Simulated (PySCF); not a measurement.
Gas-phase reaction: 3 HSiNH2 → 2 N + trisilylamine

Computed with PySCF and rigid-rotor harmonic-oscillator thermochemistry at 1 bar. † marks an energy on the PBE0/def2-TZVP geometry and frequencies; other levels use their own. MP2 and CCSD(T) freeze the core. 6-31G* has spherical d functions here. Open shells (unrestricted): N (multiplicity 4); the rest are closed-shell singlets. HSiNH2: computed as isolated molecules; such fragments, hydroxides, amides, oligomers or adducts are transient or little studied in the gas. MP2 isn't extrapolated to the basis-set limit; its ΔH°(298 K) is 431.5 kJ in def2-SVP and 492.9 kJ in def2-TZVPP. CCSD(T) isn't extrapolated to the basis-set limit. The harmonic model lacks anharmonicity and excited electronic states, which grow with temperature; levels with a mode under 35 cm⁻¹ are left out. Internal rotation in HSiNH2, trisilylamine is treated as a harmonic vibration of one conformer, which makes the entropy rough.

ΔH° and ΔS° at 298 K: CCSD(T)/def2-SVP† 424 kJ, -63 J/K; HF/6-31G* -41 kJ, -71 J/K; MP2/def2-SVP† 431 kJ, -63 J/K; PBE/def2-TZVP† 651 kJ, -63 J/K; PBE0/def2-TZVP 544 kJ, -63 J/K.

Problem. With the heat capacities included, give log10 K (1 bar) at 1000, 1400, 1600, 1800, 2000 K from CCSD(T)/def2-SVP†, HF/6-31G*, MP2/def2-SVP†, PBE/def2-TZVP†, PBE0/def2-TZVP.

Solution. 
```tsv
T (K)	CCSD(T)/def2-SVP†	HF/6-31G*	MP2/def2-SVP†	PBE/def2-TZVP†	PBE0/def2-TZVP
1000	-24.7	-0.9	-25.0	-36.5	-30.9
1400	-17.9	-1.0	-18.1	-26.3	-22.3
1600	-15.7	-1.0	-15.9	-23.1	-19.6
1800	-13.9	-1.0	-14.2	-20.5	-17.4
2000	-12.5	-0.9	-12.7	-18.5	-15.7
```
